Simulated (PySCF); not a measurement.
Gas-phase reaction: SnF₄ → SnF₂ + F₂

Energies from PySCF (xtb for GFN2), thermal terms from the rigid-rotor harmonic-oscillator model, ideal gas at 1 bar. † marks an energy on the PBE0/def2-TZVP geometry and frequencies; other levels use their own. All species are closed-shell singlets. Sn: scalar-relativistic def2 core potential, no spin-orbit coupling.

| level | ΔH°(298 K), kJ |
|---|---|
| GFN2-xTB | 178 |
| HF/def2-TZVP† | ___ |
| PBE0/def2-SVP† | 494 |
| PBE0/def2-TZVP | ___ |
| LDA/def2-TZVP† | ___ |
| ωB97X-V/def2-TZVP† | 548 |

**Question.** What belongs in the gaps?

**Answer.** 
- HF/def2-TZVP†, ΔH°(298 K), kJ: 596
- PBE0/def2-TZVP, ΔH°(298 K), kJ: 529
- LDA/def2-TZVP†, ΔH°(298 K), kJ: 526
